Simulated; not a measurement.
# Is the response still linear at 0.5 V/Å? Al2Te2 bilayer, AB

The dipole of a slab grows in proportion to a weak field along its normal. Does the weak-field slope carry to a strong field?

Set-up. Plane waves with PAW datasets (the program's set soft_2), PBE-D4; atoms held at their relaxed places, 18 Å of vacuum, dipole correction, cell area 14.27 Å², 12×12 k-points, smearing 0.05 eV. Without field the slab has a gap of 1.36 eV.

| run | field (V/Å) | dipole (e·Å) |
| --- | --- | --- |
| run 1 | −0.10 | −0.11387 |
| run 2 | 0.00 | 0.00227 |
| run 3 | 0.10 | 0.11841 |
| run 4 | 0.50 | ? |

**Question.** What value belongs in the row marked “?”, and how far can the other rows tell?

A least-squares line through the 3 rows shown has slope 1.161400 and intercept 0.002270; no row lies more than 0.00001 e·Å off it. A perfect conductor with that slope would be 180.95 × 1.16140 / 14.27 = 14.73 Å thick. At 0.50 it gives 1.161400 × 0.50 + 0.002270 = 0.58297 e·Å, beyond the rows fitted. Rounding and scatter of the rows alone allow about ±0.00002 e·Å there.

The run itself gives 0.58395 e·Å: a miss of +0.00098 e·Å. That is under 1 % of the induced dipole, so the response is still linear.

**Limits.** Ions are held, so this is the electronic response. Of the series that stay linear within 1 %, this collection keeps about one in seven, and it keeps all that bend. Spin-orbit coupling is left out, which changes the bands of elements this heavy.

Measured cost of this study's runs, whether or not they are used above (AlTe, 8 atoms), all on 4 threads of AMD EPYC 9R14 (Zen 4), shared host:

| run | level | k-mesh | cutoff | runs | wall time |
| --- | --- | --- | --- | --- | --- |
| cell relaxation | PBE-D4 | 12×12×1 | 420 eV | 1 | 91 s |
| SCF, bands and DOS | PBE-D4 | 12×12×1 | 420 eV | 2 | 34 to 36 s each |
| SCF and bands | PBE-D4 | 12×12×1 | 420 eV | 3 | 14 to 15 s each |
| relaxation of atoms | PBE-D4 | 12×12×1 | 420 eV | 2 | 16 s each |
| SCF | LDA | 6×6×1 | 420 eV | 2 | 3.2 to 3.3 s each |
| SCF | PBE | 6×6×1 | 420 eV | 2 | 3.4 to 3.5 s each |
| SCF | r2SCAN | 6×6×1 | 500 eV | 2 | 7 to 7.1 s each |
| SCF | HSE06 | 6×6×1 | 420 eV | 2 | 63 to 65 s each |
